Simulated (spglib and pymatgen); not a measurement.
## Pr(NiGe)₂: a form to analyse

A powder of Pr(NiGe)2 is tetragonal.

Simulated powder pattern, Cu Kα, λ = 1.54184 Å (kinematic, ideal powder, no thermal factors, no anomalous dispersion; the 18 strongest lines at most, above 1 %, up to 2θ = 90°):

```
2θ (°)  I/Imax (%)
------  ----------
23.29          6.3
30.50           26
34.93          100
35.68           87
36.61          4.9
43.67           68
48.37           10
51.50           21
57.10           48
58.27          4.7
63.47           21
65.31           23
69.77           17
72.05          4.8
74.55           11
74.99           18
77.84          5.3
86.04          4.8
```

Problem. Index the lines and give the lattice centring and cell parameters.

Solution. Centring I, a = b = 4.145 Å, c = 9.817 Å, α = β = γ = 90.00°. Lines: 23.29° (101), 30.50° (110), 34.93° (103), 35.68° (112), 36.61° (004), 43.67° (200), 48.37° (114), 51.50° (105), 57.10° (213), 58.27° (204), 63.47° (220), 65.31° (116), 69.77° (215), 72.05° (310), 74.55° (303), 74.99° (312), 77.84° (008), 86.04° (305). The structure behind the pattern has space group I4/mmm (No. 139); the lines alone need not fix it.

Coordinates from mp-5819 of the Materials Project (computed, not measured). Analysis: spglib and pymatgen, 0.01 Å.
